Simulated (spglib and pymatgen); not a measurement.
Space group P6₃/mmc (No. 194); a = b = 4.4419 Å, c = 7.2893 Å, α = β = 90.00°, γ = 120.00°

| atom | site | symmetry | x | y | z |
|---|---|---|---|---|---|
| Be | 2a | -3m. | 0.0000 | 0.0000 | 0.0000 |
| Be | 6h | mm2 | 0.3394 | 0.1697 | 0.2500 |
| Mo | 4f | 3m. | 0.3333 | 0.6667 | 0.0630 |

Q: How many optical modes are there at Γ, of which symmetry, and which show in IR and Raman spectra?

A: Point group 6/mmm, 12 atoms in the primitive cell, 36 modes. Γ = 2A1g + A2g + 2B1g + 2E1g + 3E2g + 3A2u + B1u + 3B2u + 4E1u + 3E2u. Acoustic: A2u + E1u. IR active: 2A2u + 3E1u. Raman active: 2A1g + 2E1g + 3E2g. Silent: A2g + 2B1g + B1u + 3B2u + 3E2u. (Labels as in phonopy's character tables, standard setting.)

Coordinates from mp-1677 of the Materials Project (computed, not measured). (spglib and pymatgen; tolerance 0.01 Å.)
